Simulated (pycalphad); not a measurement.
CALPHAD calculation (pycalphad, COST 507 light-alloy database (1999)), 1 atm. The database dates from 1999; later assessments differ in places, in temperatures and in the compounds included. Phase fractions are per mole of atoms.

Task: Give the equilibrium state of Cu-35.12Y (wt.%) at 1100 K.

Result: 
```
T = 1100.00 K, P = 101325 Pa, N = 1 mol of atoms
G = -74996 J/mol, H = 1934 J/mol, S = 69.94 J/(mol K)  (SER reference)
chemical potentials (J/mol): Cu -64319, Y -102587
phase             fraction      x(Cu)       x(Y)
CU2Y_R              0.5110     0.6667     0.3333
CU7Y2               0.4890     0.7778     0.2222
```

Task: Give the equilibrium state of Cu-35.12Y (wt.%) at 1150 K.

Result: liquid, fraction 0.748, with 37.3 Y wt.%; CU7Y2, fraction 0.252, with 28.6 Y wt.%.

Database names, with the compositions (at.%) that they take in these runs: CU7Y2: Cu 78 Y 22; CU2Y_R: Cu 67 Y 33.
